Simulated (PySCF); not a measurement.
PySCF input:

```python
from pyscf import gto, scf, dft

mol = gto.M(
    atom='''
    Be   -1.08798681   -0.64175935    0.00467535
    Be    1.09965026   -0.62090850    0.02888198
    Be   -0.01166345    1.26266785   -0.03355733
    ''',
    basis='def2-tzvpd',
    charge=0,
    spin=2,
    verbose=4,
)

mf = dft.UKS(mol, xc='m062x').density_fit(auxbasis='def2-universal-jkfit')
mf.grids.level = 4
mf.conv_tol = 1e-9
mf.max_cycle = 100
mf.max_memory = 1500
mf.kernel()
if not mf.converged:
    mf = mf.newton()
    mf.kernel(mf.make_rdm1())
for _ in range(2):
    mo, _, stable, _ = mf.stability(return_status=True)
    if stable:
        break
    mf.kernel(mf.make_rdm1(mo, mf.mo_occ))
mf.analyze()
```

### Question
Which total energy does the run end on?

### Answer
-44.00955 Eh (M06-2X/def2-TZVPD).

This state (charge 0, triplet) is run at the relaxed geometry of the species with charge 0 and multiplicity 1, and is a spin state other than that species' own.
